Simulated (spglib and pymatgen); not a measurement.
Tb(PRu)₂: a form to analyse

An unreduced description of a crystal follows.

```
Tb(PRu)2
1.0
    2.01888    -2.01888     4.77815
    2.01888     2.01888    -4.77815
   -2.01888     2.01888     4.77815
P Ru Tb
2 2 1
Direct
  0.21550   0.82130   0.04460
  0.46758   0.82130   0.29668
  0.59154   0.32130   0.92064
  0.09154   0.32130   0.42064
  0.84154   0.82130   0.67064
```

Task: Reduce this cell to its standard setting and name the space group.

Result: Tetragonal, point group 4/mmm, Pearson symbol tI10; the primitive cell holds 5 atoms. Sites, in one of the equivalent choices of origin:

Space group I4/mmm (No. 139); a = b = 4.038 Å, c = 9.556 Å, α = β = γ = 90.00°

```
atom  site  symmetry       x       y       z
----  ----  --------  ------  ------  ------
Tb      2a     4/mmm  0.0000  0.0000  0.0000
P       4e       4mm  0.0000  0.0000  0.3740
Ru      4d      -4m2  0.0000  0.5000  0.2500
```

Coordinates from mp-570554 of the Materials Project (computed, not measured). Analysis: spglib and pymatgen, 0.01 Å.
